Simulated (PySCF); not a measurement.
Gas-phase reaction: 2 PH2 + 5 O2 → 2 PO + 4 HO2

Computed with PySCF and rigid-rotor harmonic-oscillator thermochemistry at 1 bar. † marks an energy on the PBE0/def2-TZVP geometry and frequencies; other levels use their own. Open shells (unrestricted): PH2 (multiplicity 2), O2 (multiplicity 3), PO (multiplicity 2, electronic degeneracy 4), HO2 (multiplicity 2). Spin-orbit splitting is ignored; it lowers the true energy and changes the entropy of PO. PH2: computed as isolated molecules; such fragments, hydroxides, amides, oligomers or adducts are transient or little studied in the gas. The harmonic model lacks anharmonicity and excited electronic states, which grow with temperature; levels with a mode under 35 cm⁻¹ are left out.

```csv
level,"ΔE electronic, kJ","ΔH°(298 K), kJ","ΔS°(298 K), J/K","ΔG°(1400 K), kJ"
HF/def2-TZVP†,-72,-33,-88,101
PBE/def2-SVP,-105,-72,-87,60
PBE/def2-TZVP†,-225,-186,-88,-52
PBE0/def2-SVP†,-89,-51,-88,83
r2SCAN/def2-TZVP†,-171,-132,-88,2
```
ΔH° is lowest at PBE/def2-TZVP† and highest at HF/def2-TZVP†. No reference value is set beside these.
